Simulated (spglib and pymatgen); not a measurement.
```
Bi3Rh
1.0
    8.90072     0.00000     0.00000
    0.00000     4.28106     0.00000
    0.00000     0.00000    11.66227
Bi Rh
12 4
Direct
  0.89800   0.25000   0.08986
  0.10200   0.75000   0.91014
  0.60200   0.75000   0.58986
  0.39800   0.25000   0.41014
  0.31039   0.25000   0.11538
  0.68961   0.75000   0.88462
  0.18961   0.75000   0.61538
  0.81039   0.25000   0.38462
  0.60423   0.75000   0.17296
  0.39577   0.25000   0.82704
  0.89577   0.25000   0.67296
  0.10423   0.75000   0.32704
  0.10276   0.25000   0.48076
  0.89724   0.75000   0.51924
  0.39724   0.75000   0.98076
  0.60276   0.25000   0.01924
```

Problem. Compute the reciprocal basis b1, b2, b3 (a_i·b_j = 2π δ_ij).

Solution. rows in 1/Å:
```
0.7059  0.0000  0.0000
0.0000  1.4677  0.0000
0.0000  0.0000  0.5388
```

Zone volume 0.5582 Å⁻³.

Problem. Reduce the Γ-centred 4×8×3 Monkhorst–Pack mesh by symmetry and time reversal: how many points are left?

Solution. 30 of 96.

Coordinates from mp-581990 of the Materials Project (computed, not measured). (spglib and pymatgen; tolerance 0.01 Å.)
